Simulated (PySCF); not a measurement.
Gas-phase reaction: Si(NH₂)₄ → H₃SiNH₂ + 3 NH

Computed with PySCF and rigid-rotor harmonic-oscillator thermochemistry at 1 bar. † marks an energy on the PBE0/def2-TZVP geometry and frequencies; other levels use their own. MP2 freezes the core. 6-31G* has spherical d functions here. Open shells (unrestricted): NH (multiplicity 3); the rest are closed-shell singlets. B3LYP is the form with VWN-RPA correlation. Si(NH₂)₄, H₃SiNH₂: computed as isolated molecules; such fragments, hydroxides, amides, oligomers or adducts are transient or little studied in the gas. MP2 isn't extrapolated to the basis-set limit; its ΔH°(298 K) is 1323.6 kJ in def2-SVP and 1439.2 kJ in def2-TZVPP. The harmonic model lacks anharmonicity and excited electronic states, which grow with temperature; levels with a mode under 35 cm⁻¹ are left out. Internal rotation in Si(NH₂)₄, H₃SiNH₂ is treated as a harmonic vibration of one conformer, which makes the entropy rough.

```csv
level,"ΔE electronic, kJ","ΔH°(298 K), kJ","ΔS°(298 K), J/K","ΔG°(800 K), kJ"
B3LYP/def2-TZVP†,1395,1321,471,944
BLYP/def2-TZVP†,1388,1314,471,937
HF/6-31G*,866,788,476,406
M06-2X/def2-TZVP†,1481,1407,471,1030
MP2/def2-SVP†,1397,1324,471,946
MP2/def2-TZVPP†,1513,1439,471,1062
PBE/def2-TZVP†,1471,1397,471,1020
PBE0/def2-SVP†,1413,1339,471,962
PBE0/def2-TZVP,1433,1359,471,981
LDA/def2-TZVP†,1756,1682,471,1305
ωB97X-V/def2-TZVP†,1457,1384,471,1006
```
ΔH° is lowest at HF/6-31G* and highest at LDA/def2-TZVP†. No reference value is set beside these.
